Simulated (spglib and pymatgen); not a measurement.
Simulated powder pattern, Cu Kα, λ = 1.54184 Å (kinematic, ideal powder, no thermal factors, no anomalous dispersion; the 14 strongest lines at most, above 1 %, up to 2θ = 90°):

```json
[
 {"2θ (°)": "15.07", "I/Imax (%)": "17"},
 {"2θ (°)": "21.34", "I/Imax (%)": "14"},
 {"2θ (°)": "22.21", "I/Imax (%)": "14"},
 {"2θ (°)": "22.52", "I/Imax (%)": "100"},
 {"2θ (°)": "25.39", "I/Imax (%)": "37"},
 {"2θ (°)": "25.98", "I/Imax (%)": "24"},
 {"2θ (°)": "27.13", "I/Imax (%)": "25"},
 {"2θ (°)": "27.26", "I/Imax (%)": "12"},
 {"2θ (°)": "27.92", "I/Imax (%)": "19"},
 {"2θ (°)": "28.38", "I/Imax (%)": "15"},
 {"2θ (°)": "30.79", "I/Imax (%)": "18"},
 {"2θ (°)": "36.21", "I/Imax (%)": "14"},
 {"2θ (°)": "50.09", "I/Imax (%)": "17"},
 {"2θ (°)": "52.83", "I/Imax (%)": "12"}
]
```

Task: Which structure gives this pattern?
A) S, Fddd, origin choice 1 (No. 70), a = 10.7682 Å, b = 13.1349 Å, c = 24.8979 Å, α = β = γ = 90.00°
B) S, Pnnm (No. 58), a = 4.8107 Å, b = 9.2691 Å, c = 14.9089 Å, α = β = γ = 90.00°
C) S, P2/c (No. 13), a = 8.4292 Å, b = 13.3806 Å, c = 9.5189 Å, α = γ = 90.00°, β = 123.12°
D) S, P2₁/c (No. 14), a = 10.8082 Å, b = 7.4097 Å, c = 16.0940 Å, α = γ = 90.00°, β = 129.58°

Result: A, S, Fddd, origin choice 1 (No. 70), a = 10.7682 Å, b = 13.1349 Å, c = 24.8979 Å, α = β = γ = 90.00°

Other candidates: S, DFT-relaxed, Materials Project mp-558014; S, DFT-relaxed, Materials Project mp-96; S, DFT-relaxed, Materials Project mp-557488.

Coordinates from mp-77 of the Materials Project (computed, not measured). Worked out with spglib and pymatgen to 0.01 Å.
